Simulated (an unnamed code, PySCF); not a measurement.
System: isopropyl alcohol, C3H8O, net charge 0, singlet state. SMILES: CC(C)O
Geometry: optimised at B3LYP-D3(BJ)/def2-TZVP (unnamed code).

Quantity: atomisation energy, in kcal/mol. Terms: valence correlation only; open shells spin-unrestricted; no dispersion term unless named; six Cartesian d functions in 6-31G* and its kin unless marked 5d; 6-311+G** with 5d; non-relativistic; spin-orbit terms left out; atomisation electronic, to ground-state atoms; LANL2DZ all-electron up to Ne. CBS marks a two-point X^-3 extrapolation of the correlation energy; Hartree-Fock from the larger set. [CCSD(T)-MP2]/basis is that difference in the basis named. Ab initio and DFT rows: single points at B3LYP-D3(BJ) geometries (unnamed code).

Coupled cluster (unnamed code) is a level with limits of its own, used here on species with T1 under 0.025 (0.045 for open shells) and stable references: RI-MP2/CBS(cc-pVTZ,cc-pVQZ)+[CCSD(T)-MP2]/cc-pVTZ.

Value to compare with, RI-MP2/CBS(cc-pVTZ,cc-pVQZ)+[CCSD(T)-MP2]/cc-pVTZ (unnamed code): 1109.1 kcal/mol.

```csv
level,program,atomisation energy (kcal/mol),difference
HF/LANL2DZ,unnamed code,771.8,-337.3
SVWN5/6-31G*,unnamed code,1262.0,152.9
BP86/def2-SVP,PySCF,1139.1,30.0
B3LYP/6-31+G*,unnamed code,1092.8,-16.3
B3LYP/6-311+G**,unnamed code,1095.4,-13.7
MP2/3-21G,unnamed code,949.5,-159.6
B3LYP/def2-TZVPD,unnamed code,1099.4,-9.7
```

Among the 6 habitual levels, HF/LANL2DZ lies farthest from RI-MP2/CBS(cc-pVTZ,cc-pVQZ)+[CCSD(T)-MP2]/cc-pVTZ (unnamed code) (-337.3 kcal/mol) and B3LYP/6-311+G** nearest (-13.7); 2 of 6 lie above it, and their mean absolute difference is 118.3 kcal/mol, the median 91.5. One case shows no general order.

The levels are drawn from those run, B3LYP/6-31G* more often than the rest, none by its result; runs whose electronic state is in doubt are left out.
